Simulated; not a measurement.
Dissociation curve of SMILES O[SiH3]. The O2–H6 bond (O2 also carries Si; H6 carries nothing else) is varied alone, starting from the PBE0/def2-TZVP optimised geometry.

Computed with: RKS-PBE0 = restricted PBE0/cc-pVTZ; RKS-PBE = restricted PBE/cc-pVTZ; UKS-PBE = unrestricted PBE/cc-pVTZ; UKS-PBE0 = unrestricted PBE0/cc-pVTZ; NEVPT2 = SC NEVPT2 on CASSCF(2,2)/cc-pVTZ, frozen core; UCCSD(T) = CCSD(T) on UHF/cc-pVTZ, frozen core run with an electronic-structure code; MRCISD+Q = FIC MRCISD+Q on CASSCF(2,2)/cc-pVTZ, frozen core.

Cost and agreement with MRCISD+Q over the 21 points of the scan, with MRCISD+Q as yardstick. Costs are rough ratios of core time on shared cores, each with its mean field (Kohn-Sham runs search longer for lower solutions than correlated ones do); the miss is the largest difference from MRCISD+Q of the curve after the mean shift, in kcal/mol.

Question: Which of them comes closest to MRCISD+Q within 9 times the cost of the cheapest?

Answer: NEVPT2, 3.1 kcal/mol off at most.

```csv
level,relative cost,largest difference
RKS-PBE0,1,42.8
RKS-PBE,1,24.4
UKS-PBE,3,4.6
UKS-PBE0,3,3.9
NEVPT2,5,3.1
UCCSD(T),20,3.8
```

Costs within a factor of two of each other count as equal.

The restricted form behind RKS-PBE0, RKS-PBE keeps the bonding electrons paired and can't separate into open-shell fragments. The unrestricted determinant behind UKS-PBE is spin-contaminated at 1.91 to 3.35 Å (<S²> up to 1.0, against 0.00 for a pure singlet). The unrestricted determinant behind UKS-PBE0 is spin-contaminated at 1.73 to 3.35 Å (<S²> up to 1.0, against 0.00 for a pure singlet). The unrestricted determinant behind UCCSD(T) is spin-contaminated at 1.42 to 3.35 Å (<S²> up to 1.0, against 0.00 for a pure singlet).
